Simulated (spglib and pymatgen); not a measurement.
Total pair distribution g(r) of the ideal crystal, all pairs weighted alike, broadened by a Gaussian of σ = 0.08 Å:

```
r (Å) | g(r)
      1.9 |  0.00
      2.0 |  0.02
      2.1 | ##### 0.47
      2.2 | ########################## 2.56
      2.3 | ############################## 2.95
      2.4 | ######## 0.75
      2.5 | ####### 0.66
      2.6 | ####################### 2.28
      2.7 | ################## 1.74
      2.8 | ### 0.29
      2.9 | ## 0.22
      3.0 | ######### 0.84
      3.1 | ####### 0.70
      3.2 | ###### 0.61
      3.3 | ######################### 2.48
      3.4 | ############################# 2.90
      3.5 | ################## 1.81
      3.6 | ########## 1.02
      3.7 | ## 0.17
      3.8 |  0.02
      3.9 | ### 0.26
      4.0 | ############## 1.35
      4.1 | ################## 1.74
      4.2 | ############ 1.19
      4.3 | ######### 0.92
      4.4 | #### 0.35
      4.5 | #### 0.41
      4.6 | ### 0.32
      4.7 | ### 0.32
      4.8 | ####### 0.67
      4.9 | ####### 0.73
      5.0 | ## 0.22
      5.1 | ### 0.25
      5.2 | ################ 1.57
      5.3 | ############################# 2.86
      5.4 | ###################### 2.20
      5.5 | ########## 1.03
      5.6 | ####### 0.67
      5.7 | ############ 1.17
      5.8 | ######################## 2.40
      5.9 | ##################### 2.08
      6.0 | ####### 0.74
```

Pick the candidate that matches the pair distribution.
A) SrHfN2, R-3m, hexagonal axes (No. 166), a = b = 3.3567 Å, c = 17.7661 Å, α = β = 90.00°, γ = 120.00°
B) Li2HfN2, P-3m1 (No. 164), a = b = 3.2371 Å, c = 5.4236 Å, α = β = 90.00°, γ = 120.00°
C) Sr3BiN, Pm-3m (No. 221), a = b = c = 5.2349 Å, α = β = γ = 90.00°
D) SrWN3, P1 (No. 1), a = 3.6742 Å, b = 6.3545 Å, c = 6.6484 Å, α = 110.03°, β = 96.44°, γ = 91.02°

A, SrHfN2, R-3m, hexagonal axes (No. 166), a = b = 3.3567 Å, c = 17.7661 Å, α = β = 90.00°, γ = 120.00°

Other candidates: Li2HfN2, DFT-relaxed, Materials Project mp-1097065; SrWN3, DFT-relaxed, Materials Project mp-989625; Sr3BiN, DFT-relaxed, Materials Project mp-570008.

Structure: Materials Project mp-9383, relaxed with DFT. By spglib and pymatgen, symprec 0.01 Å.
